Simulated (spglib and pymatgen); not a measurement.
**SnPbF4 in P4/nmm**

Space group P4/nmm, origin choice 1 (No. 129); a = b = 4.368 Å, c = 11.085 Å, α = β = γ = 90.00°

```tsv
atom	site	symmetry	x	y	z
Sn	2c	4mm	0.0000	0.5000	0.1428
Pb	2c	4mm	0.5000	0.0000	0.3811
F	2c	4mm	0.0000	0.5000	0.3342
F	2b	-4m2	0.5000	0.5000	0.5000
F	4f	2mm.	0.0000	0.0000	0.2014
```

### Question
Describe the stacking of atomic layers parallel to (110) and the surface mesh of an ideal cut.

### Answer
Surface mesh 6.178 Å × 11.085 Å, angle 90.0°, area 68.48 Å². The stacking repeats (up to a lateral shift) every 3.089 Å. Layers (atoms within 0.1 Å grouped), per mesh:

```
layer  height (Å)       atoms  formal charge  gap to next (Å)
-----  ----------  ----------  -------------  ---------------
1            0.00  F2 Pb2 Sn2             +6             1.54
2            1.54          F6             -6             1.54
```

With formal charges Sn +2, Pb +2, F -1: every repeat unit of whole layers carries a dipole, Tasker type III (polar); the ideal cut needs charge compensation.

The structure is the DFT-relaxed one (GGA, GGA+U or r2SCAN) of Materials Project entry mp-20815. By spglib and pymatgen, symprec 0.01 Å.
